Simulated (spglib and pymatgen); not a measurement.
Ga(Bi$_{3}$O$_{5}$)$_{4}$: cubic, a = 10.2404 Å, b = 10.2404 Å, c = 10.2404 Å, α = 90.00°, β = 90.00°, γ = 90.00°.

Question: Give the spacings of the planes (-2 3 3) and (-1 3 1) and the angle between them.

Answer: d(-2 3 3) = 2.183 Å, d(-1 3 1) = 3.088 Å, angle between normals 25.8°; both lie in the zone [-6 -1 -3].

Question: Compute d for (3 3 -2) and (1 1 -2) and their interplanar angle.

Answer: d(3 3 -2) = 2.183 Å, d(1 1 -2) = 4.181 Å, angle between normals 29.5°; both lie in the zone [-1 1 0].

Question: Compute d for (212) and (231) and their interplanar angle.

Answer: d(212) = 3.413 Å, d(231) = 2.737 Å, angle between normals 36.7°; both lie in the zone [-5 2 4].

Coordinates from mp-28632 of the Materials Project (computed, not measured). By spglib and pymatgen, symprec 0.01 Å.
